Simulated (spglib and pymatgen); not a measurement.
```
CELL_PARAMETERS angstrom
      5.04995     2.91559     3.20732
     -5.04995     2.91559     3.20732
      0.00000    -5.83118     3.20732
ATOMIC_POSITIONS crystal
  Ho 0.14205 0.30991 0.60725
  Ho 0.85795 0.69009 0.39275
  Ho 0.60725 0.14205 0.30991
  Ho 0.39275 0.85795 0.69009
  Ho 0.30991 0.60725 0.14205
  Ho 0.69009 0.39275 0.85795
  W  0.00000 0.00000 0.00000
  O  0.43349 0.17617 0.59412
  O  0.56651 0.82383 0.40588
  O  0.59412 0.43349 0.17617
  O  0.40588 0.56651 0.82383
  O  0.17617 0.59412 0.43349
  O  0.82383 0.40588 0.56651
  O  0.03008 0.92952 0.70966
  O  0.96992 0.07048 0.29034
  O  0.70966 0.03008 0.92952
  O  0.29034 0.96992 0.07048
  O  0.92952 0.70966 0.03008
  O  0.07048 0.29034 0.96992
```

Problem. Compute the reciprocal basis b1, b2, b3 (a_i·b_j = 2π δ_ij).

Solution. rows in 1/Å:
```
 0.6221   0.3592   0.6530
-0.6221   0.3592   0.6530
 0.0000  -0.7183   0.6530
```

Zone volume 0.8755 Å⁻³.

Problem. How many irreducible k-points remain of a Γ-centred 4×4×4 mesh, with time reversal?

Solution. 14 of 64.

Structure: Materials Project mp-19065, relaxed with DFT. Worked out with spglib and pymatgen to 0.01 Å.
